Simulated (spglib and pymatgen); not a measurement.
SrGd$_{2}$Al$_{2}$O$_{7}$: tetragonal, a = 3.7442 Å, b = 3.7442 Å, c = 19.8580 Å, α = 90.00°, β = 90.00°, γ = 90.00°.

Question: Give the spacings of the planes (100) and (1 2 -2) and the angle between them.

Answer: d(100) = 3.744 Å, d(1 2 -2) = 1.651 Å, angle between normals 63.8°; both lie in the zone [011].

Question: Compute d for (-2 1 3) and (320) and their interplanar angle.

Answer: d(-2 1 3) = 1.623 Å, d(320) = 1.038 Å, angle between normals 118.7°; both lie in the zone [-6 9 -7].

Question: Compute d for (111) and (-1 -1 3) and their interplanar angle.

Answer: d(111) = 2.624 Å, d(-1 -1 3) = 2.458 Å, angle between normals 150.6°; both lie in the zone [1 -1 0].

Structure: Materials Project mp-545404, relaxed with DFT. Analysis: spglib and pymatgen, 0.01 Å.
